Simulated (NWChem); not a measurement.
```tsv
	SMILES	formula	geometry optimised at
A	C[O][Al]([F])[SH]	CH4AlFOS	PBE0/def2-SVP
B	O1CC(C1)O	C3H6O2	PBE-D3(BJ)/def2-SVP
C	[CH3][Ti]([F])=[S]	CH3FSTi	PBE0/def2-SVP
D	F[Se]I	SeIF	PBE-D3(BJ)/def2-SVP
```

**Question.** Rank by dipole moment, lowest first, as NWChem gives it at PBE/def2-SVP; def2 core potentials past Kr. Flexible species stand in one conformer each, which need not be the lowest.

**Answer.** A (0.95 D), D (1.50 D), B (2.56 D), C (3.86 D)
